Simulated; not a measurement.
# One base run on BaS (Fm-3m, 2 atoms in the cell) and variants with one or two settings moved

```
CELL_PARAMETERS angstrom
      0.00000     3.29051     3.29051
      3.29051     0.00000     3.29051
      3.29051     3.29051     0.00000
ATOMIC_POSITIONS crystal
  Ba 0.00000 0.00000 0.00000
  S  0.50000 0.50000 0.50000
```

Base run A: HSE06, default PAW files made with PBE, self-consistent single point.

Its settings: basis.ecutwfc = 30.9 Ry; kpoints.mp_grid.grid = 5 5 5; hamiltonian.xc = hse06; hamiltonian.pseudopotentials = {kind: paw} (the program's default PAW files); scf.occupations.method = fixed.

The starting cell comes from a database of computed structures (which also holds hypothetical and non-ambient phases and stackings), without a prior relaxation at this level. Its lattice was rescaled by a random factor within 2.5 % of one. The program's pressure includes its estimate of the finite-basis (Pulay) stress. Another mesh or the band path of this cell gives a smaller gap, so this value is not converged in the mesh.

ΔF is the free energy per atom less that of run A. A dash stands where there is no value to compare (another energy zero or no entropy term, no result, no spin, no clean gap, or a mesh too coarse for one). Absolute energies have different zeros for different potentials, functionals, Hubbard and dispersion terms and are not compared across them.

Run A gave: pressure (GPa) -2.94; gap on the mesh (eV) 3.335.

Runs:
- B: hamiltonian.xc: hse06 → pbe [PBE]
- C: hamiltonian.xc: hse06 → pbe0 [PBE0]
- D: scf.convergence.dr2_threshold: default (1e-07 eV) → 1e-06 eV
- E: scf.mixing.algorithm: default (the program chose MSR1) → broyden; scf.mixing.beta: default → 0.9
- F: scf.mixing.preconditioner: default (the program chose none) → kerker; scf.mixing.q_tf: default → 0.5
- G: scf.exx.singularity: default → none
- H: scf.mixing.algorithm: default (the program chose MSR1) → msr1; scf.mixing.ndim: default → 1

Task: What does run C change against A?

Result: The pressure moves little (-2.94 to -2.98 GPa) and the gap on the mesh goes from 3.335 to 4.028 eV.

Task: What does run B change against A?

Result: The pressure goes from -2.94 to -2.51 GPa and the gap on the mesh goes from 3.335 to 2.420 eV.

```csv
run,ΔF (meV/atom),pressure (GPa),gap on the mesh (eV)
A,0.00,-2.94,3.335
B,–,-2.51,2.420
C,–,-2.98,4.028
D,0.00,-2.94,3.335
E,0.00,-2.94,3.335
F,0.00,-2.94,3.335
G,–,-2.94,3.335
H,0.00,-2.94,3.335
```

Keys are those of the program.
